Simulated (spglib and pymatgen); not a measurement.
ZnFe: tetragonal, a = 2.5416 Å, b = 2.5416 Å, c = 3.8702 Å, α = 90.00°, β = 90.00°, γ = 90.00°.

**Question.** Compute d for (120) and (013) and their interplanar angle.

**Answer.** d(120) = 1.137 Å, d(013) = 1.150 Å, angle between normals 66.1°; both lie in the zone [6 -3 1].

**Question.** Compute d for (131) and (211) and their interplanar angle.

**Answer.** d(131) = 0.787 Å, d(211) = 1.091 Å, angle between normals 43.8°; both lie in the zone [2 1 -5].

**Question.** Give the spacings of the planes (312) and (0 2 -1) and the angle between them.

**Answer.** d(312) = 0.742 Å, d(0 2 -1) = 1.207 Å, angle between normals 80.9°; both lie in the zone [-5 3 6].

Coordinates from mp-1215473 of the Materials Project (computed, not measured). Worked out with spglib and pymatgen to 0.01 Å.
